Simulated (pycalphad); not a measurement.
Computed with pycalphad from the COST 507 light-alloy database (1999), at 1 atm. The database dates from 1999; later assessments differ in places, in temperatures and in the compounds included. Phase fractions are per mole of atoms. Kinetics are ignored, which matters at the lower temperatures.

### Question
Give the equilibrium state of Ti-9.19Al (at.%) at 540 K.

### Answer
```
T = 540.00 K, P = 101325 Pa, N = 1 mol of atoms
G = -27969 J/mol, H = -3298 J/mol, S = 45.69 J/(mol K)  (SER reference)
chemical potentials (J/mol): Ti -19410, Al -112540
phase             fraction      x(Ti)      x(Al)
HCP_A3              0.9483     0.9156     0.0844
ALM_D019            0.0517     0.7696     0.2304
```

### Question
Give the equilibrium state of Ti-9.19Al (at.%) at 1260 K.

### Answer
```
T = 1260.00 K, P = 101325 Pa, N = 1 mol of atoms
G = -71543 J/mol, H = 20732 J/mol, S = 73.23 J/(mol K)  (SER reference)
chemical potentials (J/mol): Ti -64135, Al -144742
phase             fraction      x(Ti)      x(Al)
HCP_A3              0.7454     0.9033     0.0967
BCC_A2              0.2546     0.9222     0.0778
```

Database names, with the compositions (at.%) that they take in these runs: ALM_D019: Ti 77 Al 23. BCC_A2 is bcc; HCP_A3 is hcp.
